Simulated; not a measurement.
# Ca on Cu(110): change of the work function, part 2 of 4

Wanted: Δφ(θ) for Ca/Cu(110), starting from the hollow site.

Plane-wave DFT, PBE, built-in PAW.

So far, work function, upper face (eV): step 2 (the clean slab) 4.43.

**3. Adsorbate added, k-mesh 4×4×1, coverage 0.111 ML**

System of this step: Ca/Cu(110). The cell holds 37 atoms: 36 Cu and 1 Ca. Its edges and angles: a = 10.830 Å, b = 7.658 Å, c = 24.070 Å, α = 90.0°, β = 90.0°, γ = 90.0°. Vacuum lies along c.

The clean slab as it ended is repeated in the plane and the adsorbate is set on one face; the cell's size fixes the coverage, and the k-mesh shrinks with it to keep the sampling density about even. Adsorbate and upper layers relax, since the dipole depends on the height.

input.yaml

```yaml
crystal:
  lattice:
    - [10.83, 0.0, 0.0]
    - [0.0, 7.6579664403, 0.0]
    - [0.0, 0.0, 24.0703615366]
  atoms:
    - { symbol: Cu, position: [0.1666666667, 0.1666666667, 0.3739038147] }
    - { symbol: Cu, position: [0.0, 0.0, 0.4269286826] }
    - { symbol: Cu, position: [0.1666666667, 0.1666666667, 0.4831126303] }
    - { symbol: Cu, position: [0.0, 0.0, 0.5315682867] }
    - { symbol: Cu, position: [0.1666666667, 0.5, 0.3739038147] }
    - { symbol: Cu, position: [0.0, 0.3333333333, 0.4269286826] }
    - { symbol: Cu, position: [0.1666666667, 0.5, 0.4831126303] }
    - { symbol: Cu, position: [0.0, 0.3333333333, 0.5315682867] }
    - { symbol: Cu, position: [0.1666666667, 0.8333333333, 0.3739038147] }
    - { symbol: Cu, position: [0.0, 0.6666666667, 0.4269286826] }
    - { symbol: Cu, position: [0.1666666667, 0.8333333333, 0.4831126303] }
    - { symbol: Cu, position: [0.0, 0.6666666667, 0.5315682867] }
    - { symbol: Cu, position: [0.5, 0.1666666667, 0.3739038147] }
    - { symbol: Cu, position: [0.3333333333, 0.0, 0.4269286826] }
    - { symbol: Cu, position: [0.5, 0.1666666667, 0.4831126303] }
    - { symbol: Cu, position: [0.3333333333, 0.0, 0.5315682867] }
    - { symbol: Cu, position: [0.5, 0.5, 0.3739038147] }
    - { symbol: Cu, position: [0.3333333333, 0.3333333333, 0.4269286826] }
    - { symbol: Cu, position: [0.5, 0.5, 0.4831126303] }
    - { symbol: Cu, position: [0.3333333333, 0.3333333333, 0.5315682867] }
    - { symbol: Cu, position: [0.5, 0.8333333333, 0.3739038147] }
    - { symbol: Cu, position: [0.3333333333, 0.6666666667, 0.4269286826] }
    - { symbol: Cu, position: [0.5, 0.8333333333, 0.4831126303] }
    - { symbol: Cu, position: [0.3333333333, 0.6666666667, 0.5315682867] }
    - { symbol: Cu, position: [0.8333333333, 0.1666666667, 0.3739038147] }
    - { symbol: Cu, position: [0.6666666667, 0.0, 0.4269286826] }
    - { symbol: Cu, position: [0.8333333333, 0.1666666667, 0.4831126303] }
    - { symbol: Cu, position: [0.6666666667, 0.0, 0.5315682867] }
    - { symbol: Cu, position: [0.8333333333, 0.5, 0.3739038147] }
    - { symbol: Cu, position: [0.6666666667, 0.3333333333, 0.4269286826] }
    - { symbol: Cu, position: [0.8333333333, 0.5, 0.4831126303] }
    - { symbol: Cu, position: [0.6666666667, 0.3333333333, 0.5315682867] }
    - { symbol: Cu, position: [0.8333333333, 0.8333333333, 0.3739038147] }
    - { symbol: Cu, position: [0.6666666667, 0.6666666667, 0.4269286826] }
    - { symbol: Cu, position: [0.8333333333, 0.8333333333, 0.4831126303] }
    - { symbol: Cu, position: [0.6666666667, 0.6666666667, 0.5315682867] }
    - { symbol: Ca, position: [0.1666666667, 0.1666666667, 0.6260961853] }
kpoints:
  mp_grid: { grid: [4, 4, 1] }
hamiltonian:
  xc: pbe
scf:
  occupations: { method: fermi_dirac, width: 0.1 }
  convergence: { dr2_threshold: 1.0e-08 }
efield:
  axis: 3
  dipole_correction: true
  ramp_position: 0.97
  ramp_width: 0.06
relax:
  f_tol: 0.02
  max_steps: 60
  constraints:
    - { sites: [0, 1, 4, 5, 8, 9, 12, 13, 16, 17, 20, 21, 24, 25, 28, 29, 32, 33] }
output:
  write_potential: true
  write_density: true
  volumetric_format: npy
```

Started as:

```bash
dft run input.yaml --threads 4 --pin off --max-ram 16384MiB --backend cpu --events-out ev --progress --plain --runs-dir out
```

Numbers of over 12 decimals in the logs are rounded to 6 here.

Output:

```text
[...]
Crystal: 37 atoms, lattice volume = 1996.294 Å³
Basis set: ecut = 420 eV, 39001 PW (Γ), exchange–correlation on 150×108×324 points (8 copies of the dense FFT grid, shifted against one another)
Bands: 417, of which v1, the nominal top of the filled ones, is band 347 counted from 1 (346 counted from 0)
Symmetry: 4 space group operations
[...]
k-points: 9 of 16
[...]
SCF iter   1: F=—  HF=-240307.325017 eV  |F-HF|=—  |Δ(HF+E_count)|=         —  Δρ=2.63e-3  dr2=4.51e-1  ethr=1.77e-3  p=0.647 e·Å  D=5.86e-2 V/Å  ΔV_dip=-1.41 eV  dr2_dipole=5.96e-3  V_vac-E_F(+/−)=2.93/4.34 eV  ⟨swp⟩=13.2  Hψ=19078  notcnv=0  defer=351
[...]
SCF iter  13: F=-240307.296410 eV  HF=-240307.296410 eV  |F-HF|=1.72e-7  |Δ(HF+E_count)|=   1.76e-8  Δρ=5.06e-7  dr2=6.71e-9  ethr=1.44e-12  p=0.755 e·Å  D=6.84e-2 V/Å  ΔV_dip=-1.65 eV  dr2_dipole=1.03e-11  V_vac-E_F(+/−)=2.77/4.41 eV  ⟨swp⟩=9.2  Hψ=23068  notcnv=0
SCF 1 converged in 13 iterations: F = -240307.296410 eV  dr2 = 6.71e-9
[...]
relax step   1: F+E_penalty+E_count = -240307.29641022 eV  Δ(F+E_penalty+E_count) = +0.000e0 eV  max|allowed force component| = 1.341e0 eV/Å  Δτ_max = 0.0000 Å  (13 SCF iters, accepted)
[...]
SCF iter   1: F=—  HF=-240307.543222 eV  |F-HF|=—  |Δ(HF+E_count)|=         —  Δρ=1.44e-3  dr2=7.60e-2  ethr=5.21e-6  p=0.755 e·Å  D=6.84e-2 V/Å  ΔV_dip=-1.65 eV  dr2_dipole=3.00e-3  V_vac-E_F(+/−)=2.78/4.43 eV  ⟨swp⟩=3.0  Hψ=14271  notcnv=0  defer=271
[...]
eigensolver tolerance schedule calibrated: the retry pair's looser diagonalisation under-reported the residual by θ = 0.52 (0.19/decade); ethr = c·dr2/N_el runs at the constant in force after the calibration composes with the one it found (an armed cap, an earlier calibration), c = 2.8e-2
[...]
SCF iter   2: F=—  HF=-240307.540625 eV  |F-HF|=—  |Δ(HF+E_count)|=   2.60e-3  Δρ=1.74e-3  dr2=4.63e-2  ethr=3.07e-6  p=0.755 e·Å  D=6.84e-2 V/Å  ΔV_dip=-1.65 eV  dr2_dipole=1.26e-4  V_vac-E_F(+/−)=2.78/4.42 eV  ⟨swp⟩=3.0  Hψ=7614  notcnv=0  defer=271
[...]
SCF iter  12: F=-240307.533142 eV  HF=-240307.533142 eV  |F-HF|=2.27e-8  |Δ(HF+E_count)|=   1.55e-7  Δρ=5.86e-7  dr2=4.89e-9  ethr=1.00e-12  p=0.737 e·Å  D=6.68e-2 V/Å  ΔV_dip=-1.61 eV  dr2_dipole=1.79e-10  V_vac-E_F(+/−)=2.81/4.42 eV  ⟨swp⟩=8.3  Hψ=22468  notcnv=0
SCF 2 converged in 12 iterations: F = -240307.533142 eV  dr2 = 4.89e-9
relax step   2: F+E_penalty+E_count = -240307.53314188 eV  Δ(F+E_penalty+E_count) = -2.367e-1 eV  max|allowed force component| = 9.518e-1 eV/Å  Δτ_max = 0.1958 Å  (12 SCF iters, accepted)
SCF iter   1: F=—  HF=-240307.693104 eV  |F-HF|=—  |Δ(HF+E_count)|=         —  Δρ=2.54e-3  dr2=1.07e-1  ethr=1.41e-4  p=0.737 e·Å  D=6.68e-2 V/Å  ΔV_dip=-1.61 eV  dr2_dipole=2.90e-3  V_vac-E_F(+/−)=2.82/4.43 eV  ⟨swp⟩=9.4  Hψ=13364  notcnv=0  defer=202
[...]
SCF iter  12: F=-240307.664782 eV  HF=-240307.664782 eV  |F-HF|=3.15e-8  |Δ(HF+E_count)|=   1.21e-7  Δρ=7.27e-7  dr2=9.60e-9  ethr=1.44e-12  p=0.692 e·Å  D=6.28e-2 V/Å  ΔV_dip=-1.51 eV  dr2_dipole=5.33e-10  V_vac-E_F(+/−)=2.92/4.43 eV  ⟨swp⟩=8.4  Hψ=22964  notcnv=0
SCF 3 converged in 12 iterations: F = -240307.664782 eV  dr2 = 9.60e-9
relax step   3: F+E_penalty+E_count = -240307.66478180 eV  Δ(F+E_penalty+E_count) = -1.316e-1 eV  max|allowed force component| = 5.120e-1 eV/Å  Δτ_max = 0.1841 Å  (12 SCF iters, accepted)
[...]
relax step   4: F+E_penalty+E_count = -240307.69242089 eV  Δ(F+E_penalty+E_count) = -2.764e-2 eV  max|allowed force component| = 3.336e-1 eV/Å  Δτ_max = 0.1947 Å  (13 SCF iters, accepted)
[...]
relax step   5: F+E_penalty+E_count = -240307.70294640 eV  Δ(F+E_penalty+E_count) = -1.053e-2 eV  max|allowed force component| = 8.114e-2 eV/Å  Δτ_max = 0.0800 Å  (11 SCF iters, accepted)
SCF iter   1: F=—  HF=-240307.705403 eV  |F-HF|=—  |Δ(HF+E_count)|=         —  Δρ=4.09e-4  dr2=1.81e-3  ethr=3.73e-6  p=0.655 e·Å  D=5.94e-2 V/Å  ΔV_dip=-1.43 eV  dr2_dipole=1.02e-6  V_vac-E_F(+/−)=3.01/4.44 eV  ⟨swp⟩=6.4  Hψ=8400  notcnv=0  defer=128
[...]
SCF iter  10: F=-240307.705300 eV  HF=-240307.705300 eV  |F-HF|=6.41e-8  |Δ(HF+E_count)|=   2.20e-8  Δρ=5.85e-7  dr2=6.62e-9  ethr=1.44e-12  p=0.650 e·Å  D=5.89e-2 V/Å  ΔV_dip=-1.42 eV  dr2_dipole=6.10e-10  V_vac-E_F(+/−)=3.02/4.44 eV  ⟨swp⟩=8.1  Hψ=23115  notcnv=0
SCF 6 converged in 10 iterations: F = -240307.705300 eV  dr2 = 6.62e-9
[...]
relax step   6: F+E_penalty+E_count = -240307.70530028 eV  Δ(F+E_penalty+E_count) = -2.354e-3 eV  max|allowed force component| = 8.838e-3 eV/Å  Δτ_max = 0.0205 Å  (10 SCF iters, accepted)
NSCF: frozen V_eff on 9 k-points
the band table was solved once a step of the walk had ended and its energy, with any forces and stress, was formed, with the checks that follow a solve (15428 applications of the Hamiltonian). They found nothing against the state; the energy, forces and stress were not computed again (output.eigenvalues in the input reference)
SCF converged after 10 iterations
Free energy (F): -240307.705300 eV
[...]
Internal energy: -240307.203881 eV  (E = F + TS)
E sigma→0 (E₀):  -240307.454590 eV
Entropy (-TS):   -0.501420 eV (-13.552 meV/atom)
Fermi energy:    0.831626 eV
Dipole field:    D = 0.058960 V/Å  (p = 0.650462 e·Å, saw-weighted, corrected)
Work function:   Φ+ = 3.0180 eV   Φ− = 4.4372 eV
[...]
--- Forces (eV/Å), atoms counted from 1 ---
  atom   1  Cu     0.00000000     0.00000000     0.39773545
  atom   2  Cu     0.03760631    -0.01401675    -0.40823082
  atom   3  Cu     0.00000000     0.00000000    -0.00117610
  atom   4  Cu    -0.00480565    -0.00228972     0.00154424
  atom   5  Cu     0.00000000    -0.01668277     0.48340133
  atom   6  Cu     0.03760631     0.01401675    -0.40823082
  atom   7  Cu     0.00000000     0.00119857    -0.00214273
  atom   8  Cu    -0.00480565     0.00228972     0.00154424
  atom   9  Cu     0.00000000     0.01668277     0.48340133
  atom  10  Cu     0.09515177     0.00000000    -0.27832130
  atom  11  Cu     0.00000000    -0.00119857    -0.00214273
  atom  12  Cu    -0.00124940     0.00000000     0.00315394
  atom  13  Cu    -0.01136770     0.00000000     0.37197230
  atom  14  Cu    -0.03760631    -0.01401675    -0.40823082
  atom  15  Cu     0.00185118     0.00000000    -0.00330350
  atom  16  Cu     0.00480565    -0.00228972     0.00154424
  atom  17  Cu    -0.01402835     0.00247938     0.38377217
  atom  18  Cu    -0.03760631     0.01401675    -0.40823082
  atom  19  Cu     0.00391853     0.00001284    -0.00015923
  atom  20  Cu     0.00480565     0.00228972     0.00154424
  atom  21  Cu    -0.01402835    -0.00247938     0.38377217
  atom  22  Cu    -0.09515177     0.00000000    -0.27832130
  atom  23  Cu     0.00391853    -0.00001284    -0.00015923
  atom  24  Cu     0.00124940     0.00000000     0.00315394
  atom  25  Cu     0.01136770     0.00000000     0.37197230
  atom  26  Cu     0.00000000    -0.03768301    -0.48147528
  atom  27  Cu    -0.00185118     0.00000000    -0.00330350
  atom  28  Cu     0.00000000    -0.00243577     0.00126558
  atom  29  Cu     0.01402835     0.00247938     0.38377217
  atom  30  Cu     0.00000000     0.03768301    -0.48147528
  atom  31  Cu    -0.00391853     0.00001284    -0.00015923
  atom  32  Cu     0.00000000     0.00243577     0.00126558
  atom  33  Cu     0.01402835    -0.00247938     0.38377217
  atom  34  Cu     0.00000000     0.00000000    -0.48959802
  atom  35  Cu    -0.00391853    -0.00001284    -0.00015923
  atom  36  Cu     0.00000000     0.00000000    -0.00883789
  atom  37  Ca     0.00000000     0.00000000     0.00500172
  max |Σ_I F_I| component: 6.88e-5 eV/Å
--- Band table (eV; the first three rows and the last of 9) ---
  k-point 0: bands = [... 343 lower, -0.0149, 0.0075, 0.6904, 0.7799, 0.8049, 0.8619, 0.9045, 0.9078, ... 66 higher]
  k-point 1: bands = [... 343 lower, 0.1610, 0.2538, 0.2657, 0.4585, 1.0261, 1.0311, 1.2194, 1.4687, ... 66 higher]
  k-point 2: bands = [... 343 lower, 0.7768, 0.8133, 0.8477, 0.8928, 0.9068, 1.1734, 1.1997, 1.2310, ... 66 higher]
  k-point 8: bands = [... 343 lower, 0.7510, 0.8302, 0.9035, 0.9627, 0.9823, 0.9920, 0.9965, 0.9966, ... 66 higher]
--- Relaxed structure (6 steps of the walk, 6 accepted, 0 SCFs on fresh bases) ---
  F+E_penalty+E_count = -240307.70530028 eV   max|allowed force component| = 8.838e-3 eV/Å
  atoms:
    - { symbol: Cu, position: [0.166667, 0.166667, 0.373904] }
    - { symbol: Cu, position: [1.6666659794015235e-11, 1.6666659794015232e-11, 0.426929] }
    - { symbol: Cu, position: [0.166667, 0.166667, 0.483731] }
    - { symbol: Cu, position: [-0.00729034, 0.000543376, 0.531671] }
    - { symbol: Cu, position: [0.166667, 0.500000, 0.373904] }
    - { symbol: Cu, position: [1.6666659794015235e-11, 0.333333, 0.426929] }
    - { symbol: Cu, position: [0.166667, 0.498691, 0.485887] }
    - { symbol: Cu, position: [-0.00729034, 0.332790, 0.531671] }
    - { symbol: Cu, position: [0.166667, 0.833333, 0.373904] }
    - { symbol: Cu, position: [1.6666659794015235e-11, 0.666667, 0.426929] }
    - { symbol: Cu, position: [0.166667, 0.834643, 0.485887] }
    - { symbol: Cu, position: [-0.00270457, 0.666667, 0.532559] }
    - { symbol: Cu, position: [0.500000, 0.166667, 0.373904] }
    - { symbol: Cu, position: [0.333333, 1.6666659794015232e-11, 0.426929] }
    - { symbol: Cu, position: [0.502882, 0.166667, 0.482018] }
    - { symbol: Cu, position: [0.340624, 0.000543376, 0.531671] }
    - { symbol: Cu, position: [0.500000, 0.500000, 0.373904] }
    - { symbol: Cu, position: [0.333333, 0.333333, 0.426929] }
    - { symbol: Cu, position: [0.501658, 0.501283, 0.482418] }
    - { symbol: Cu, position: [0.340624, 0.332790, 0.531671] }
    - { symbol: Cu, position: [0.500000, 0.833333, 0.373904] }
    - { symbol: Cu, position: [0.333333, 0.666667, 0.426929] }
    - { symbol: Cu, position: [0.501658, 0.832050, 0.482418] }
    - { symbol: Cu, position: [0.336038, 0.666667, 0.532559] }
    - { symbol: Cu, position: [0.833333, 0.166667, 0.373904] }
    - { symbol: Cu, position: [0.666667, 1.6666659794015232e-11, 0.426929] }
    - { symbol: Cu, position: [0.830451, 0.166667, 0.482018] }
    - { symbol: Cu, position: [0.666667, -0.00053799, 0.531806] }
    - { symbol: Cu, position: [0.833333, 0.500000, 0.373904] }
    - { symbol: Cu, position: [0.666667, 0.333333, 0.426929] }
    - { symbol: Cu, position: [0.831676, 0.501283, 0.482418] }
    - { symbol: Cu, position: [0.666667, 0.333871, 0.531806] }
    - { symbol: Cu, position: [0.833333, 0.833333, 0.373904] }
    - { symbol: Cu, position: [0.666667, 0.666667, 0.426929] }
    - { symbol: Cu, position: [0.831676, 0.832050, 0.482418] }
    - { symbol: Cu, position: [0.666667, 0.666667, 0.532159] }
    - { symbol: Ca, position: [0.166667, 0.166667, 0.604697] }
```

Wall time 50 min (4 threads of Arm Neoverse V1, shared host); peak memory 12 GiB.

Relaxation path:

| step | energy less that of the first step (eV) | largest force component (eV/Å) |
| --- | --- | --- |
| 1 | 0.0000 | 1.3411 |
| 2 | -0.2367 | 0.9518 |
| 3 | -0.3684 | 0.5120 |
| 4 | -0.3960 | 0.3336 |
| 5 | -0.4065 | 0.0811 |
| 6 | -0.4089 | 0.0088 |

The run keeps the 4 symmetry operations that it works with, so distortions that break them were not tested.

The atoms that moved most (Å):

| atom | dx | dy | dz | length |
| --- | --- | --- | --- | --- |
| Ca37 | 0.000 | 0.000 | -0.515 | 0.515 |
| Cu8 | -0.079 | -0.004 | 0.002 | 0.079 |
| Cu4 | -0.079 | 0.004 | 0.002 | 0.079 |
| Cu20 | 0.079 | -0.004 | 0.002 | 0.079 |
| Cu16 | 0.079 | 0.004 | 0.002 | 0.079 |
| Cu7 | 0.000 | -0.010 | 0.067 | 0.068 |
| Cu11 | 0.000 | 0.010 | 0.067 | 0.068 |
| Cu27 | -0.031 | 0.000 | -0.026 | 0.041 |

Final coordinates:

```xyz
37
Lattice="10.8300 0.0000 0.0000 0.0000 7.6580 0.0000 0.0000 0.0000 24.0704" Properties=species:S:1:pos:R:3
Cu    1.8050    1.2763    9.0000
Cu    0.0000    0.0000   10.2763
Cu    1.8050    1.2763   11.6436
Cu   -0.0790    0.0042   12.7975
Cu    1.8050    3.8290    9.0000
Cu    0.0000    2.5527   10.2763
Cu    1.8050    3.8190   11.6955
Cu   -0.0790    2.5485   12.7975
Cu    1.8050    6.3816    9.0000
Cu    0.0000    5.1053   10.2763
Cu    1.8050    6.3917   11.6955
Cu   -0.0293    5.1053   12.8189
Cu    5.4150    1.2763    9.0000
Cu    3.6100    0.0000   10.2763
Cu    5.4462    1.2763   11.6023
Cu    3.6890    0.0042   12.7975
Cu    5.4150    3.8290    9.0000
Cu    3.6100    2.5527   10.2763
Cu    5.4330    3.8388   11.6120
Cu    3.6890    2.5485   12.7975
Cu    5.4150    6.3816    9.0000
Cu    3.6100    5.1053   10.2763
Cu    5.4330    6.3718   11.6120
Cu    3.6393    5.1053   12.8189
Cu    9.0250    1.2763    9.0000
Cu    7.2200    0.0000   10.2763
Cu    8.9938    1.2763   11.6023
Cu    7.2200   -0.0041   12.8008
Cu    9.0250    3.8290    9.0000
Cu    7.2200    2.5527   10.2763
Cu    9.0070    3.8388   11.6120
Cu    7.2200    2.5568   12.8008
Cu    9.0250    6.3816    9.0000
Cu    7.2200    5.1053   10.2763
Cu    9.0070    6.3718   11.6120
Cu    7.2200    5.1053   12.8093
Ca    1.8050    1.2763   14.5553
```

Numbers from this step:

- energy at zero smearing: -240307.4546 eV
- work function, upper face: 3.018 eV
- work function, lower face: 4.437 eV
- dipole along the normal: 0.6505 e·Å
- step between the vacuum levels: -1.419 eV

Running mean over 1.276 Å of the planar mean; the ramp of the sawtooth is left out. Electron's electrostatic potential energy less the Fermi level against z:

z (Å), electron's electrostatic potential energy less the Fermi level (eV) and a bar from the least value:
```
        3       4.44 ##############################
        4       4.44 ##############################
        5       4.44 ##############################
        6       4.42 ##############################
        7       4.19 #############################
        8       0.99 #######################
        9      -7.48 #####
       10      -8.62 ##
       11      -8.14 ###
       12      -9.62 
       13      -6.90 ######
       14       0.96 #######################
       15       2.13 #########################
       16       2.87 ###########################
       17       3.00 ###########################
       18       3.02 ###########################
       19       3.02 ###########################
       20       3.02 ###########################
       21       3.02 ###########################
```

The relaxation took 6 steps and lowered the energy by 0.41 eV; the largest force on the free atoms ends at 0.0088 eV/Å.

The covered face has 3.02 eV, -1.42 eV against the clean one; the bare back face has moved by +0.01 eV, a measure of how thin the slab is.

(Continued in part 3 of 4.)

[Logs are printed without paths, hosts, clocks, repeated set-up lines and the standing remarks that a program may print on its own settings, such as how far it seeks lower states.]

[Hosts, paths, dates, database ids (printed as entryN), source tags and the programs' standing remarks are cut or masked in the printed files.]

[Maps of the electrostatic potential energy from the program leave out the sawtooth potential of an applied field or a dipole correction, so their vacuum need not be flat; planar profiles and work functions include it.]
